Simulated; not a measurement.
Unnamed-code run on Si (R-3m, 2 atoms in the cell): self-consistent single point.

Level of theory: PBEsol, default PAW files made with PBE (plane waves; the unnamed code).

The change in words: lattice scaled by 0.98; basis.ecutwfc: 420 eV → 145 eV. Reference geometry:
```yaml
crystal:
  lattice:
    - [0.00000, 2.70735, 2.70735]
    - [2.70735, 0.00000, 2.70735]
    - [2.70735, 2.70735, 0.00000]
  atoms:
    - { symbol: Si, position: [0.00533, 0.00533, 0.00533] }
    - { symbol: Si, position: [0.25000, 0.25000, 0.25000] }
```

Reference input (self-consistent single point, DFT, PBEsol, plane waves, default PAW files made with PBE): basis.ecutwfc = 420 eV; kpoints.mp_grid.grid = 8 8 8; hamiltonian.xc = pbesol; hamiltonian.pseudopotentials = {kind: paw} (the program's default PAW files); scf.occupations.method = fermi_dirac; scf.occupations.width = 0.01 eV. This run's input differs from it in these lines:

Input for the unnamed code:
```diff
@@ -3,5 +3,5 @@
   lattice:
-    - [0.00000000, 2.70735400, 2.70735400]
-    - [2.70735400, 0.00000000, 2.70735400]
-    - [2.70735400, 2.70735400, 0.00000000]
+    - [0.00000000, 2.65320700, 2.65320700]
+    - [2.65320700, 0.00000000, 2.65320700]
+    - [2.65320700, 2.65320700, 0.00000000]
   atoms:
@@ -10,3 +10,3 @@
 basis:
-  ecutwfc: 420.0 eV
+  ecutwfc: 145.0 eV
 kpoints:
```

Output, abridged:

```
SCF iter   1: F=—  HF=-1242.189160 eV  |F-HF|=—  |Δ(HF+E_count)|=         —  Δρ=8.03e-3  dr2=9.20e-3  ethr=1.77e-3  ⟨swp⟩=6.3  Hψ=4025  notcnv=0
all-band conjugate gradients solve this SCF's bands
preconditioner: auto → none
SCF iter   2: F=—  HF=-1242.188909 eV  |F-HF|=—  |Δ(HF+E_count)|=   2.51e-4  Δρ=3.85e-3  dr2=1.66e-3  ethr=1.15e-4  ⟨swp⟩=1.5  Hψ=1092  notcnv=0
SCF iter   3: F=—  HF=-1242.189201 eV  |F-HF|=—  |Δ(HF+E_count)|=   2.92e-4  Δρ=3.00e-4  dr2=7.93e-6  ethr=2.08e-5  ⟨swp⟩=3.0  Hψ=1023  notcnv=0
SCF iter   4: F=—  HF=-1242.189338 eV  |F-HF|=—  |Δ(HF+E_count)|=   1.37e-4  Δρ=2.61e-5  dr2=1.51e-7  ethr=9.91e-8  ⟨swp⟩=2.3  Hψ=772  notcnv=0
iter 5 did not close the SCF: its close was put off for the readings that it lacked (scf_convergence_deferred on its scf_iter line)
SCF iter   5: F=-1242.189338 eV  HF=-1242.189338 eV  |F-HF|=4.18e-9  |Δ(HF+E_count)|=   5.58e-9  Δρ=4.38e-6  dr2=8.64e-9  ethr=1.89e-9  ⟨swp⟩=2.6  Hψ=793  notcnv=0
SCF iter   6: F=-1242.189338 eV  HF=-1242.189338 eV  |F-HF|=1.07e-11  |Δ(HF+E_count)|=   2.48e-9  Δρ=8.13e-7  dr2=2.07e-10  ethr=1.08e-10  ⟨swp⟩=1.3  Hψ=1561  notcnv=0
SCF 1 converged in 6 iterations: F = -1242.189338 eV  dr2 = 2.07e-10
Free energy (F): -1242.189338 eV
Internal energy: -1242.189338 eV  (E = F + TS)
E sigma→0 (E₀):  -1242.189338 eV
Entropy (-TS):   -0.000000 eV (-0.000 meV/atom)
Fermi energy:    7.315926 eV
--- Forces (eV/Å), atoms counted from 1 ---
  atom   1  Si    -0.46013998    -0.46013998    -0.46013998
  atom   2  Si     0.46013998     0.46013998     0.46013998
--- Stress (GPa, compression-positive) ---
       10.616518       1.679794       1.679794
        1.679794      10.616518       1.679794
        1.679794       1.679794      10.616518
  P = ⅓ Tr σ = 10.6165 GPa (106.165 kbar)
  The stress holds the Pulay correction. Without it, at fixed plane waves, as pw.x and ABINIT print it: P = 7.9083 GPa
```

The run converged in 6 iterations. Against the reference run the free energy rises by 386 meV/atom, the pressure goes from 1.11 to 10.62 GPa, the largest force goes from 0.737 to 0.797 eV/Å and the gap on the mesh goes from 0.342 to 0.178 eV.

The starting cell has typed, rounded lattice constants, without a prior relaxation at this level. Its lattice was rescaled by up to half a per cent. One atom was moved a little off its site on purpose. For this run, on top of that: lattice scaled by 0.98. The unnamed code's pressure includes its estimate of the finite-basis (Pulay) stress. Without the estimate this run gives 7.91 GPa. The cutoff lies below the one recommended for these files.
